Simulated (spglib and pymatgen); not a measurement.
## Li5NCl2 in R-3m

Space group R-3m, hexagonal axes (No. 166); a = b = 3.6154 Å, c = 28.4521 Å, α = β = 90.00°, γ = 120.00°

```csv
atom,site,symmetry,x,y,z
Li,3b,-3m,0.0000,0.0000,0.5000
Li,6c,3m,0.0000,0.0000,0.0671
Li,6c,3m,0.0000,0.0000,0.3256
N,3a,-3m,0.0000,0.0000,0.0000
Cl,6c,3m,0.0000,0.0000,0.2182
```

Task: Decompose the zone-centre vibrations into irreducible representations and say which are IR or Raman active.

Result: Point group -3m, 8 atoms in the primitive cell, 24 modes. Γ = 3A1g + 3Eg + 5A2u + 5Eu. Acoustic: A2u + Eu. IR active: 4A2u + 4Eu. Raman active: 3A1g + 3Eg. Silent: none. (Labels as in phonopy's character tables, standard setting.)

Coordinates from mp-29151 of the Materials Project (computed, not measured). Analysis: spglib and pymatgen, 0.01 Å.
